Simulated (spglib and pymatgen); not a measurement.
**TiNb₃(PO₄)₆: a form to analyse**

Space group R3, hexagonal axes (No. 146); a = 8.797 Å, b = 8.797 Å, c = 22.226 Å, α = 90.00°, β = 90.00°, γ = 120.00°

```
atom  site  symmetry       x       y       z
----  ----  --------  ------  ------  ------
Ti      3a        3.  0.0000  0.0000  0.1416
Nb      3a        3.  0.0000  0.0000  0.8590
Nb      3a        3.  0.0000  0.0000  0.6415
Nb      3a        3.  0.0000  0.0000  0.3593
P       9b         1  0.0007  0.2820  0.2487
P       9b         1  0.3766  0.3283  0.0839
O       9b         1  0.4679  0.3081  0.0275
O       9b         1  0.4673  0.1622  0.2429
O       9b         1  0.1991  0.0280  0.5904
O       9b         1  0.0255  0.1960  0.1932
O       9b         1  0.6414  0.1352  0.1395
O       9b         1  0.1950  0.1676  0.0911
O       9b         1  0.1716  0.1986  0.4096
O       9b         1  0.1971  0.0249  0.3061
```

Q: Which lines does a powder of this crystal give with Mo Kα radiation (λ = 0.71073 Å)?

A: Simulated powder pattern, Mo Kα, λ = 0.71073 Å (kinematic, ideal powder, no thermal factors, no anomalous dispersion; the 30 strongest lines at most, above 1 %, up to 2θ = 45°):

```
2θ (°)  d (Å)  I/Imax (%)                       hkl
------  -----  ----------  ------------------------
6.48    6.284          52                (0 1 -1 2)
9.08    4.489         100                (1 0 -1 4)
9.27    4.398          62                (1 1 -2 0)
10.78   3.782          92    (1 1 -2 3)+(2 -1 -1 3)
12.99   3.142          68                (0 2 -2 4)
14.30   2.856          15    (2 1 -3 1)+(3 -1 -2 1)
14.41   2.833          46    (2 -1 -1 6)+(1 1 -2 6)
15.98   2.557          28    (3 -1 -2 4)+(2 1 -3 4)
16.09   2.539          27                (3 0 -3 0)
20.48   1.999          22    (1 2 -3 8)+(3 -2 -1 8)
20.73   1.975          20    (1 3 -4 4)+(4 -3 -1 4)
21.34   1.920         7.8               (0 2 -2 10)
21.66   1.891          18    (2 2 -4 6)+(4 -2 -2 6)
23.31   1.759          31  (2 1 -3 10)+(3 -1 -2 10)
24.40   1.682          13    (3 1 -4 8)+(4 -1 -3 8)
24.61   1.667          18    (5 -2 -3 4)+(3 2 -5 4)
24.69   1.662          25     (4 1 -5 0)+(1 4 -5 0)
26.15   1.571         7.2                (0 4 -4 8)
26.84   1.531          19  (4 -3 -1 10)+(1 3 -4 10)
27.10   1.517         8.2    (1 4 -5 6)+(5 -4 -1 6)
27.99   1.469         7.9                (0 5 -5 4)
28.07   1.465         9.1               (2 0 -2 14)
29.54   1.394         6.8    (6 -4 -2 4)+(2 4 -6 4)
29.62   1.390         8.8  (3 -2 -1 14)+(1 2 -3 14)
31.03   1.329          15    (6 -1 -5 4)+(5 1 -6 4)
32.51   1.270         8.7                (6 0 -6 0)
32.52   1.269         6.6  (4 -1 -3 14)+(3 1 -4 14)
35.20   1.175         7.4  (2 3 -5 14)+(5 -3 -2 14)
38.01   1.091         8.3  (7 -3 -4 10)+(4 3 -7 10)
42.02   0.991         6.9   (4 1 -5 18)+(1 4 -5 18)
```

The structure is the DFT-relaxed one (GGA, GGA+U or r2SCAN) of Materials Project entry mp-774535. (spglib and pymatgen; tolerance 0.01 Å.)
